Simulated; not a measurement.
The structure below was handed to an optimiser as a first guess. C4B, start arrangement: trigonal bipyramid, atoms in the order B-C-C-C-C.

```xyz
5

B      0.8747     0.0000     0.0000
C     -0.4373     0.7575     0.0000
C     -0.4373    -0.7575     0.0000
C      0.0000     0.0000     1.2423
C      0.0000     0.0000    -1.2423
```
Charge 0, spin multiplicity 2.

**Question.** Describe the outcome of relaxing it with PBE0-D3(BJ)/def2-TZVP, unrestricted.

**Answer.** After 7 energy evaluations the energy has fallen by 142.0 kJ/mol and the network of the start is kept, and the end is three-dimensional, 9 bonds (1 B with 4 neighbours, 2 C with 3 neighbours, 2 C with 4 neighbours). The end point (Cs): first-order saddle, 167i cm⁻¹. The lowest imaginary mode moves mainly C2, C3, C4, C5.
Pushed off the saddle, the structure relaxes by a further 0.49 kJ/mol and now the bonds are those of the previous point: three-dimensional, 9 bonds (1 B with 4 neighbours, 2 C with 3 neighbours, 2 C with 4 neighbours) (now against before: C–C 1.40/1.58/1.73 against 1.48/1.69 Å, perhaps another electronic state). The end point (C1): first-order saddle, 66i cm⁻¹. The lowest imaginary mode moves mainly B1, C2, C3, C5, C4.
Displaced along the imaginary mode, the structure relaxes by a further 202.4 kJ/mol and now the atoms rearrange to a network that is three-dimensional, 7 bonds (1 B with 3 neighbours, 2 C with 2 neighbours, 1 C with 3 neighbours, 1 C with 4 neighbours). No longer counted as bonds: B1–C4 (1.61 → 2.31 Å), C2–C5 (1.58 → 2.47 Å). The end point (C1): minimum.

Final geometry:
```xyz
5

B      0.9009     0.4262    -0.4703
C     -0.1523     0.9545     0.5685
C     -0.3846    -0.5799    -0.1012
C     -0.5153    -0.1101     1.2689
C      0.1514    -0.6629    -1.2773
```

Another start of this set ends 120.6 kJ/mol lower at this level (a linear chain B–C–C–C–C; C∞v). At the end point <S²> = 0.79. The multiplicity was held at 2; other spin states were not compared, and one may lie lower. At the first point: <S²> is 1.79 against 0.75 for a pure state, so the energy is that of a mixture of spin states. At point 2: <S²> is 1.62 against 0.75 for a pure state, so the energy is that of a mixture of spin states. Bonds are judged by distance (1.2 times the sum of covalent radii, 1.32 for bridging hydrogen, 1.5 where pieces are held stiffly; atoms across a flat four-ring of two O, N, S or halogen bridges, and doubly bridged s-block atoms, are not joined).
